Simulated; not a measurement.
# K3BeF5 (I4/mcm): the host for defect calculations, part 3 of 3

Before any defect goes in: K3BeF5 (I4/mcm) at rest, and how it screens a charge.

Plane-wave PAW DFT, PBEsol; relaxation of the host's cell and atoms; PAW set soft_1 (the session's first sound run).

So far, mean electronic dielectric tensor: step 3 (dielectric tensors of the host) 2.03.

## 7. Defect free supercell relaxed from displaced atoms

This step: plane-wave PAW DFT, PBEsol; relaxation of the defect-free supercell from random displacements, a test of the host's stability; PAW set soft_1.

pristine.rattled/input.yaml reads:

```yaml
crystal:
  lattice:
    - [7.0982433712, 0.0, 0.0]
    - [0.0, 7.0982433712, 0.0]
    - [0.0, 0.0, 10.7382863234]
  atoms:
    - { symbol: K, position: [0.1796500907, 0.6796500907, 0.5] }
    - { symbol: K, position: [0.6796500907, 0.1796500907, 0.0] }
    - { symbol: K, position: [0.1796500907, 0.3203499093, 0.0] }
    - { symbol: K, position: [0.6796500907, 0.8203499093, 0.5] }
    - { symbol: K, position: [0.3203499093, 0.8203499093, 0.0] }
    - { symbol: K, position: [0.8203499093, 0.3203499093, 0.5] }
    - { symbol: K, position: [0.3203499093, 0.1796500907, 0.5] }
    - { symbol: K, position: [0.8203499093, 0.6796500907, 0.0] }
    - { symbol: K, position: [0.0, 0.0, 0.75] }
    - { symbol: K, position: [0.5, 0.5, 0.25] }
    - { symbol: K, position: [0.0, 0.0, 0.25] }
    - { symbol: K, position: [0.5, 0.5, 0.75] }
    - { symbol: Be, position: [0.0, 0.5, 0.25] }
    - { symbol: Be, position: [0.5, 0.0, 0.75] }
    - { symbol: Be, position: [0.0, 0.5, 0.75] }
    - { symbol: Be, position: [0.5, 0.0, 0.25] }
    - { symbol: F, position: [0.1247926725, 0.3752073275, 0.3360148085] }
    - { symbol: F, position: [0.6247926725, 0.8752073275, 0.8360148085] }
    - { symbol: F, position: [0.1247926725, 0.3752073275, 0.6639851915] }
    - { symbol: F, position: [0.6247926725, 0.8752073275, 0.1639851915] }
    - { symbol: F, position: [0.1247926725, 0.6247926725, 0.8360148085] }
    - { symbol: F, position: [0.6247926725, 0.1247926725, 0.3360148085] }
    - { symbol: F, position: [0.3752073275, 0.8752073275, 0.3360148085] }
    - { symbol: F, position: [0.8752073275, 0.3752073275, 0.8360148085] }
    - { symbol: F, position: [0.0, 0.0, 0.5] }
    - { symbol: F, position: [0.5, 0.5, 0.0] }
    - { symbol: F, position: [0.0, 0.0, 0.0] }
    - { symbol: F, position: [0.5, 0.5, 0.5] }
    - { symbol: F, position: [0.1247926725, 0.6247926725, 0.1639851915] }
    - { symbol: F, position: [0.6247926725, 0.1247926725, 0.6639851915] }
    - { symbol: F, position: [0.3752073275, 0.8752073275, 0.6639851915] }
    - { symbol: F, position: [0.8752073275, 0.3752073275, 0.1639851915] }
    - { symbol: F, position: [0.3752073275, 0.1247926725, 0.1639851915] }
    - { symbol: F, position: [0.8752073275, 0.6247926725, 0.6639851915] }
    - { symbol: F, position: [0.3752073275, 0.1247926725, 0.8360148085] }
    - { symbol: F, position: [0.8752073275, 0.6247926725, 0.3360148085] }
basis:
  ecutwfc: 420
  xc_grid: 2
hamiltonian:
  xc: pbesol
  pseudopotentials: { kind: paw, paw: { folder: soft_1 }, xc_functional: pbe }
kpoints:
  mp_grid: { grid: [1, 1, 1], shift: [0.25, 0.25, 0.25] }
scf:
  occupations: { method: fermi_dirac, width: 0.01 }
  max_iter: 80
output:
  forces: true
relax:
  f_tol: 0.01
  max_steps: 120
  random_displacement: { amplitude: 0.08, seed: 7242 }
checkpoint:
  write: "../pristine.rattled.run"
  compress: false
  write_wavefunctions: false
  write_every: 100000
```

Launch:

```bash
$ dft run input.yaml --threads 4 --pin off --max-ram 15073MiB --backend cpu --events-out ev --progress --plain --runs-dir out
```

Numbers of over 12 decimals in the logs are rounded to 6 here.

Output:

```text
[...]
Crystal: 36 atoms, lattice volume = 541.049 Å³
Basis set: ecut = 420 eV, 10519 PW (Γ), exchange–correlation on 96×96×144 points (8 copies of the dense FFT grid, shifted against one another)
Bands: 164, of which v1, the nominal top of the filled ones, is band 128 counted from 1 (127 counted from 0)
Symmetry: 1 space group operations
k-points: 1
[...]
SCF iter   1: F=—  HF=-34653.165904 eV  |F-HF|=—  |Δ(HF+E_count)|=         —  Δρ=1.52e-1  dr2=1.25e2  ethr=3.10e-3  ⟨swp⟩=8.0  Hψ=765  notcnv=0  defer=18
[...]
SCF iter  10: F=-34613.947483 eV  HF=-34613.947483 eV  |F-HF|=5.14e-7  |Δ(HF+E_count)|=   6.26e-6  Δρ=1.75e-5  dr2=9.26e-7  ethr=9.77e-10  ⟨swp⟩=4.0  Hψ=428  notcnv=0
SCF 1 converged in 10 iterations: F = -34613.947483 eV  dr2 = 9.26e-7
[...]
relax step   1: F+E_penalty+E_count = -34613.94748289 eV  Δ(F+E_penalty+E_count) = +0.000e0 eV  max|allowed force component| = 2.022e0 eV/Å  Δτ_max = 0.0000 Å  (10 SCF iters, dr2 threshold 2.50e-6 eV, accepted)
[...]
relax step   2: F+E_penalty+E_count = -34614.32744944 eV  Δ(F+E_penalty+E_count) = -3.800e-1 eV  max|allowed force component| = 1.523e0 eV/Å  Δτ_max = 0.1926 Å  (7 SCF iters, dr2 threshold 1.00e-4 eV, accepted)
relax step   3: F+E_penalty+E_count = -34614.67867346 eV  Δ(F+E_penalty+E_count) = -3.512e-1 eV  max|allowed force component| = 2.899e-2 eV/Å  Δτ_max = 0.1447 Å  (7 SCF iters, dr2 threshold 1.00e-4 eV, accepted)
relax step   4: F+E_penalty+E_count = -34614.67867465 eV  Δ(F+E_penalty+E_count) = -1.194e-6 eV  max|allowed force component| = 2.907e-2 eV/Å  Δτ_max = 0.0000 Å  (4 SCF iters, accepted)
SCF iter   1: F=—  HF=-34614.684615 eV  |F-HF|=—  |Δ(HF+E_count)|=         —  Δρ=2.42e-3  dr2=1.41e-2  ethr=1.91e-4  ⟨swp⟩=3.0  Hψ=264  notcnv=0  defer=32
[...]
SCF iter   7: F=-34614.681638 eV  HF=-34614.681638 eV  |F-HF|=1.41e-8  |Δ(HF+E_count)|=   4.69e-8  Δρ=3.75e-6  dr2=4.43e-8  ethr=3.91e-11  ⟨swp⟩=4.0  Hψ=436  notcnv=0
SCF 5 converged in 7 iterations: F = -34614.681638 eV  dr2 = 4.43e-8
relax step   5: F+E_penalty+E_count = -34614.68163787 eV  Δ(F+E_penalty+E_count) = -2.963e-3 eV  max|allowed force component| = 2.970e-3 eV/Å  Δτ_max = 0.0268 Å  (7 SCF iters, accepted)
SCF converged after 7 iterations
Free energy (F): -34614.681638 eV
[...]
Internal energy: -34614.681638 eV  (E = F + TS)
E sigma→0 (E₀):  -34614.681638 eV
Fermi energy:    5.510986 eV
[...]
--- Forces (eV/Å), atoms counted from 1 ---
  atom   1  K     -0.00018957     0.00041869     0.00103327
  atom   2  K     -0.00133302    -0.00091627    -0.00104763
  atom   3  K     -0.00037596    -0.00086775    -0.00054261
  atom   4  K     -0.00067067     0.00163394     0.00086577
  atom   5  K      0.00230932     0.00102613    -0.00072282
  atom   6  K     -0.00079979    -0.00045549     0.00093654
  atom   7  K      0.00059380     0.00027327     0.00199427
  atom   8  K     -0.00037954     0.00064426    -0.00135389
  atom   9  K      0.00018038     0.00003313     0.00126855
  atom  10  K     -0.00030734     0.00123471     0.00001772
  atom  11  K      0.00004226     0.00060695    -0.00049685
  atom  12  K      0.00128898     0.00145054     0.00075597
  atom  13  Be     0.00010859    -0.00080711    -0.00079314
  atom  14  Be    -0.00028707     0.00129880     0.00004827
  atom  15  Be    -0.00076448     0.00027073     0.00021731
  atom  16  Be    -0.00033184    -0.00099426    -0.00242592
  atom  17  F      0.00239221    -0.00010680     0.00218288
  atom  18  F      0.00124463     0.00066948     0.00179226
  atom  19  F     -0.00018038     0.00085520    -0.00246401
  atom  20  F      0.00025345    -0.00088665    -0.00035111
  atom  21  F     -0.00086318    -0.00114636     0.00125850
  atom  22  F      0.00068783    -0.00080965     0.00092512
  atom  23  F     -0.00214952     0.00011329    -0.00163628
  atom  24  F     -0.00038281    -0.00251380    -0.00049204
  atom  25  F     -0.00029538    -0.00059386    -0.00109021
  atom  26  F      0.00142221     0.00097999    -0.00026878
  atom  27  F      0.00066859    -0.00018872     0.00131949
  atom  28  F     -0.00003251     0.00018998    -0.00297031
  atom  29  F      0.00015453    -0.00231531     0.00058491
  atom  30  F     -0.00136666     0.00063105    -0.00273796
  atom  31  F     -0.00066056    -0.00170290     0.00158818
  atom  32  F      0.00127333    -0.00161702     0.00190440
  atom  33  F      0.00099216     0.00170614    -0.00065115
  atom  34  F     -0.00111553     0.00056199     0.00056746
  atom  35  F     -0.00170101     0.00068696     0.00061699
  atom  36  F      0.00057678     0.00068466     0.00015545
  max |Σ_I F_I| component: 4.80e-5 eV/Å
--- Relaxed structure (5 steps of the walk, 5 accepted, 0 SCFs on fresh bases) ---
  F+E_penalty+E_count = -34614.68163787 eV   max|allowed force component| = 2.970e-3 eV/Å
  atoms:
    - { symbol: K, position: [0.179729, 0.681744, 0.500139] }
    - { symbol: K, position: [0.679643, 0.181842, 0.000164] }
    - { symbol: K, position: [0.179929, 0.322544, 0.000267] }
    - { symbol: K, position: [0.680063, 0.822398, 0.500312] }
    - { symbol: K, position: [0.320547, 0.822843, 0.000297] }
    - { symbol: K, position: [0.820796, 0.322848, 0.500279] }
    - { symbol: K, position: [0.320359, 0.182090, 0.500075] }
    - { symbol: K, position: [0.820229, 0.682173, 0.000199] }
    - { symbol: K, position: [0.000452, 0.002292, 0.749884] }
    - { symbol: K, position: [0.500333, 0.502208, 0.250488] }
    - { symbol: K, position: [5.763717253719908e-5, 0.002359, 0.249975] }
    - { symbol: K, position: [0.500082, 0.502047, 0.750493] }
    - { symbol: Be, position: [-8.45336016375499e-5, 0.502567, 0.250133] }
    - { symbol: Be, position: [0.500331, 0.002188, 0.750169] }
    - { symbol: Be, position: [0.000461, 0.502407, 0.750255] }
    - { symbol: Be, position: [0.500265, 0.002366, 0.250324] }
    - { symbol: F, position: [0.124931, 0.377838, 0.336045] }
    - { symbol: F, position: [0.624337, 0.876335, 0.835980] }
    - { symbol: F, position: [0.124827, 0.376665, 0.664563] }
    - { symbol: F, position: [0.625451, 0.878204, 0.164162] }
    - { symbol: F, position: [0.125726, 0.627154, 0.835976] }
    - { symbol: F, position: [0.624652, 0.127931, 0.336084] }
    - { symbol: F, position: [0.376438, 0.876991, 0.336542] }
    - { symbol: F, position: [0.875110, 0.378614, 0.836509] }
    - { symbol: F, position: [0.000216, 0.002323, 0.499793] }
    - { symbol: F, position: [0.499897, 0.502193, 0.000709] }
    - { symbol: F, position: [1.0016744310417318e-5, 0.002435, -0.000260] }
    - { symbol: F, position: [0.500128, 0.502161, 0.500772] }
    - { symbol: F, position: [0.124434, 0.628005, 0.164378] }
    - { symbol: F, position: [0.625933, 0.126799, 0.664578] }
    - { symbol: F, position: [0.375050, 0.878526, 0.663780] }
    - { symbol: F, position: [0.875531, 0.377732, 0.163902] }
    - { symbol: F, position: [0.374549, 0.126398, 0.164410] }
    - { symbol: F, position: [0.876303, 0.627247, 0.663875] }
    - { symbol: F, position: [0.376095, 0.127183, 0.836428] }
    - { symbol: F, position: [0.874708, 0.626710, 0.336281] }
```

It took 15 s on 4 threads of Arm Neoverse V2, shared host; peak memory 0.75 GiB; 54 s of CPU time.

Step by step:

| step | energy less that of the first step (eV) | largest force component (eV/Å) |
| --- | --- | --- |
| 1 | 0.0000 | 2.0215 |
| 2 | -0.3800 | 1.5231 |
| 3 | -0.7312 | 0.0290 |
| 4 | -0.7312 | 0.0291 |
| 5 | -0.7342 | 0.0030 |

The atoms that moved most (Å, from the sites as typed, ahead of the random displacement, the mean shift of all atoms taken out):

| atom | dx | dy | dz | length |
| --- | --- | --- | --- | --- |
| F18 | -0.005 | -0.009 | -0.003 | 0.010 |
| F23 | 0.007 | -0.004 | 0.003 | 0.009 |
| F31 | -0.003 | 0.007 | -0.005 | 0.009 |
| F24 | -0.002 | 0.008 | 0.003 | 0.008 |
| F33 | -0.006 | -0.005 | 0.002 | 0.008 |
| F30 | 0.007 | -0.002 | 0.004 | 0.008 |
| F29 | -0.004 | 0.006 | 0.002 | 0.008 |
| F19 | -0.001 | -0.006 | 0.004 | 0.007 |

The relaxed structure:

```
K Be F
1.0
     7.09824    0.00000    0.00000
     0.00000    7.09824    0.00000
     0.00000    0.00000   10.73829
K Be F
12 4 20
Direct
  0.17973 0.68174 0.50014
  0.67964 0.18184 0.00016
  0.17993 0.32254 0.00027
  0.68006 0.82240 0.50031
  0.32055 0.82284 0.00030
  0.82080 0.32285 0.50028
  0.32036 0.18209 0.50008
  0.82023 0.68217 0.00020
  0.00045 0.00229 0.74988
  0.50033 0.50221 0.25049
  0.00006 0.00236 0.24998
  0.50008 0.50205 0.75049
  0.99992 0.50257 0.25013
  0.50033 0.00219 0.75017
  0.00046 0.50241 0.75025
  0.50026 0.00237 0.25032
  0.12493 0.37784 0.33605
  0.62434 0.87633 0.83598
  0.12483 0.37666 0.66456
  0.62545 0.87820 0.16416
  0.12573 0.62715 0.83598
  0.62465 0.12793 0.33608
  0.37644 0.87699 0.33654
  0.87511 0.37861 0.83651
  0.00022 0.00232 0.49979
  0.49990 0.50219 0.00071
  0.00001 0.00244 0.99974
  0.50013 0.50216 0.50077
  0.12443 0.62801 0.16438
  0.62593 0.12680 0.66458
  0.37505 0.87853 0.66378
  0.87553 0.37773 0.16390
  0.37455 0.12640 0.16441
  0.87630 0.62725 0.66388
  0.37609 0.12718 0.83643
  0.87471 0.62671 0.33628
```

The relaxation ends 20 meV an atom lower than the displaced start, with a largest force component of 0.0030 eV/Å.

## 8. What came out

- primitive cell vectors, lengths: 7.350, 7.350, 7.350 Å
- electronic dielectric constant: 2.03
- static dielectric constant: principal values (6.67, 8.12, 8.12)
- gap on the k-mesh of the response run (PBEsol): 6.41 eV
- supercell relaxed in its symmetry less the displaced and relaxed one: 0.000 eV
- energy an atom at one point at (¼, ¼, ¼) less that on the dense mesh: 0.000 eV

In words: Step 7: The energy fell by 0.734 eV from the randomly displaced start; against the sites as typed, F18 ends farthest off, by 0.01 Å, once the mean shift is taken out. The displaced cell ends within 0.01 eV of the symmetric one relaxed in its symmetry, so no lower structure shows in this supercell. The k-mesh can miss the band edges, so this gap is an upper bound at this level. All at zero temperature.

[Logs are printed without paths, hosts, clocks, repeated set-up lines and the standing remarks that a program may print on its own settings, such as how far it seeks lower states.]

[Hosts, paths, dates, database ids (printed as entryN), source tags and the programs' standing remarks are cut or masked in the printed files.]

[Runs of the host that timed out are not shown.]

[For some hosts the program warned that the k-mesh of the response run may be too coarse for force constants and the static dielectric constant; such warnings are not always shown.]
